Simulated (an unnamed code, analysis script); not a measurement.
# Calculated records

**MnPt: which texture of moments is lowest**

It takes space group P4/mmm (No. 123, tetragonal). Conventional cell: a = 2.830 Å, b = 2.830 Å, c = 3.660 Å, α = 90.00°, β = 90.00°, γ = 90.00°. Nearest to Mn lie 8 Pt at 2.71 Å and 4 Mn at 2.83 Å. Nearest to Pt lie 8 Mn at 2.71 Å and 4 Pt at 2.83 Å. Farther neighbours are not listed.

```yaml
method: PBEsol, PAW set soft_1 (files made for PBE); spinors, patterns of moment directions started one by one (and 2 further levels or steps)
program: the unnamed code and analysis script 1
settings_of_one_run: cutoff 420 eV, 11×11×8 k-mesh, Fermi-Dirac occupations, smearing width 0.05 eV, patterns started 6
notes: Without spin–orbit coupling only the angles between moments count. Only the listed patterns were tried. In doubt: the program’s search for lower states was switched off, so a lower magnetic state than those reached may exist.
lowest_state_found: coplanar compensated
mean_cosine_between_nearest_magnetic_neighbours_there: -0.5
net_moment_of_the_lowest_state: 3.0e-4 μB a cell
mean_moment_in_the_lowest_state: 3.64 μB
```

The lowest state found is coplanar compensated, reached from the start «umbrella», 24.4 meV a magnetic atom under the next one (ferrimagnetic). The lowest collinear state among those run (ferrimagnetic) lies 24.4 meV a magnetic atom above a non-collinear one.

Wall times in the study that this comes from, which may hold more runs than are used here (unnamed code, MnPt, 6 atoms, cutoff 420 eV), on shared hosts:

| run | level | k-mesh | hardware | runs | wall time |
| --- | --- | --- | --- | --- | --- |
| SCF | PBEsol, spin-polarised | 6×6×4 | 2 threads of Arm Neoverse V2 | 1 | 20 s |
| SCF, from a saved state | PBEsol, spin-polarised | 11×11×8 | 4 threads of Arm Neoverse V2 | 1 | 32 s |
| SCF | PBEsol, noncollinear | 11×11×8 | 2 threads of Arm Neoverse V2 | 5 | 6.8 to 34 min each |

Each time is that of one step. Some steps read the files of earlier runs, which need not all be listed here.

[Logs and program files are shortened in this print: banners, set-up blocks, solver, clock and traceback lines can be left out without a mark of their own.]

[Logs are printed without paths, hosts, clocks, repeated set-up lines and the standing remarks that a program may print on its own settings, such as how far it seeks lower states.]

[Hosts, paths, dates, database ids (printed as entryN), source tags and the programs' standing remarks are cut or masked in the printed files.]
